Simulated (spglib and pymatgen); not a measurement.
NaCr(GeO$_{3}$)$_{2}$ in C2/c

Space group C2/c (No. 15); a = 10.1107 Å, b = 8.9610 Å, c = 5.5552 Å, α = γ = 90.00°, β = 107.75°

```json
[
 {"atom": "Na", "site": "4e", "symmetry": "2", "x": "0.0000", "y": "0.3028", "z": "0.2500"},
 {"atom": "Cr", "site": "4e", "symmetry": "2", "x": "0.0000", "y": "0.0891", "z": "0.7500"},
 {"atom": "Ge", "site": "8f", "symmetry": "1", "x": "0.2899", "y": "0.0960", "z": "0.2260"},
 {"atom": "O", "site": "8f", "symmetry": "1", "x": "0.3629", "y": "0.0122", "z": "0.0066"},
 {"atom": "O", "site": "8f", "symmetry": "1", "x": "0.3592", "y": "0.2731", "z": "0.3097"},
 {"atom": "O", "site": "8f", "symmetry": "1", "x": "0.1054", "y": "0.0824", "z": "0.1294"}
]
```

Question: List all atoms of the conventional cell.

Answer: 40 atoms, in fractional coordinates:

```csv
atom,x,y,z
Na,0.0000,0.3028,0.2500
Na,0.0000,0.6972,0.7500
Na,0.5000,0.1972,0.7500
Na,0.5000,0.8028,0.2500
Cr,0.0000,0.0891,0.7500
Cr,0.0000,0.9109,0.2500
Cr,0.5000,0.4109,0.2500
Cr,0.5000,0.5891,0.7500
Ge,0.2101,0.4040,0.7740
Ge,0.2101,0.5960,0.2740
Ge,0.2899,0.0960,0.2260
Ge,0.2899,0.9040,0.7260
Ge,0.7101,0.0960,0.2740
Ge,0.7101,0.9040,0.7740
Ge,0.7899,0.4040,0.7260
Ge,0.7899,0.5960,0.2260
O,0.1371,0.4878,0.9934
O,0.1371,0.5122,0.4934
O,0.3629,0.0122,0.0066
O,0.3629,0.9878,0.5066
O,0.6371,0.0122,0.4934
O,0.6371,0.9878,0.9934
O,0.8629,0.4878,0.5066
O,0.8629,0.5122,0.0066
O,0.1408,0.2269,0.6903
O,0.1408,0.7731,0.1903
O,0.3592,0.2731,0.3097
O,0.3592,0.7269,0.8097
O,0.6408,0.2731,0.1903
O,0.6408,0.7269,0.6903
O,0.8592,0.2269,0.8097
O,0.8592,0.7731,0.3097
O,0.1054,0.0824,0.1294
O,0.1054,0.9176,0.6294
O,0.3946,0.4176,0.8706
O,0.3946,0.5824,0.3706
O,0.6054,0.4176,0.6294
O,0.6054,0.5824,0.1294
O,0.8946,0.0824,0.3706
O,0.8946,0.9176,0.8706
```

The structure is the DFT-relaxed one (GGA, GGA+U or r2SCAN) of Materials Project entry mp-21213. Worked out with spglib and pymatgen to 0.01 Å.
